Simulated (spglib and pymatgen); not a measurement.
Space group Fddd, origin choice 1 (No. 70); a = 6.178 Å, b = 14.980 Å, c = 25.961 Å, α = 90.00°, β = 90.00°, γ = 90.00°

| atom | site | symmetry | x | y | z |
|---|---|---|---|---|---|
| Cs | 16g | ..2 | 0.0000 | 0.0000 | 0.3207 |
| Nb | 8b | 222 | 0.5000 | 0.5000 | 0.5000 |
| Ag | 8a | 222 | 0.0000 | 0.0000 | 0.0000 |
| Se | 32h | 1 | 0.2806 | 0.0965 | 0.0551 |

Q: Compute the powder pattern for Mo Kα radiation (λ = 0.71073 Å).

A: Simulated powder pattern, Mo Kα, λ = 0.71073 Å (kinematic, ideal powder, no thermal factors, no anomalous dispersion; the 30 strongest lines at most, above 1 %, up to 2θ = 45°):

```json
[
 {"2θ (°)": "6.28", "I/Imax (%)": "56", "hkl": "(004)+(022)"},
 {"2θ (°)": "10.62", "I/Imax (%)": "14", "hkl": "(131)+(115)"},
 {"2θ (°)": "10.89", "I/Imax (%)": "68", "hkl": "(026)+(040)"},
 {"2θ (°)": "11.51", "I/Imax (%)": "100", "hkl": "(133)"},
 {"2θ (°)": "12.57", "I/Imax (%)": "18", "hkl": "(008)+(044)"},
 {"2θ (°)": "13.12", "I/Imax (%)": "61", "hkl": "(135)+(117)"},
 {"2θ (°)": "14.30", "I/Imax (%)": "27", "hkl": "(220)"},
 {"2θ (°)": "15.23", "I/Imax (%)": "8.0", "hkl": "(137)+(151)"},
 {"2θ (°)": "15.87", "I/Imax (%)": "11", "hkl": "(119)"},
 {"2θ (°)": "15.87", "I/Imax (%)": "11", "hkl": "(153)"},
 {"2θ (°)": "16.25", "I/Imax (%)": "49", "hkl": "(206)"},
 {"2θ (°)": "16.66", "I/Imax (%)": "13", "hkl": "(048)+(0 2 10)"},
 {"2θ (°)": "17.44", "I/Imax (%)": "11", "hkl": "(242)"},
 {"2θ (°)": "18.92", "I/Imax (%)": "31", "hkl": "(066)"},
 {"2θ (°)": "19.60", "I/Imax (%)": "19", "hkl": "(246)"},
 {"2θ (°)": "20.30", "I/Imax (%)": "15", "hkl": "(1 3 11)"},
 {"2θ (°)": "20.60", "I/Imax (%)": "23", "hkl": "(2 0 10)"},
 {"2θ (°)": "21.09", "I/Imax (%)": "37", "hkl": "(260)"},
 {"2θ (°)": "21.87", "I/Imax (%)": "15", "hkl": "(0 4 12)"},
 {"2θ (°)": "21.88", "I/Imax (%)": "8.3", "hkl": "(080)"},
 {"2θ (°)": "22.04", "I/Imax (%)": "14", "hkl": "(333)"},
 {"2θ (°)": "22.78", "I/Imax (%)": "18", "hkl": "(0 6 10)+(084)"},
 {"2θ (°)": "22.94", "I/Imax (%)": "13", "hkl": "(335)+(317)"},
 {"2θ (°)": "23.09", "I/Imax (%)": "16", "hkl": "(1 3 13)+(1 5 11)"},
 {"2θ (°)": "23.79", "I/Imax (%)": "17", "hkl": "(2 2 12)"},
 {"2θ (°)": "26.60", "I/Imax (%)": "8.6", "hkl": "(400)"},
 {"2θ (°)": "27.38", "I/Imax (%)": "14", "hkl": "(286)"},
 {"2θ (°)": "28.82", "I/Imax (%)": "11", "hkl": "(426)+(440)"},
 {"2θ (°)": "32.85", "I/Imax (%)": "12", "hkl": "(466)+(4 0 12)"},
 {"2θ (°)": "33.17", "I/Imax (%)": "12", "hkl": "(2 6 16)"}
]
```

The structure is the DFT-relaxed one (GGA, GGA+U or r2SCAN) of Materials Project entry mp-14637. Analysis: spglib and pymatgen, 0.01 Å.
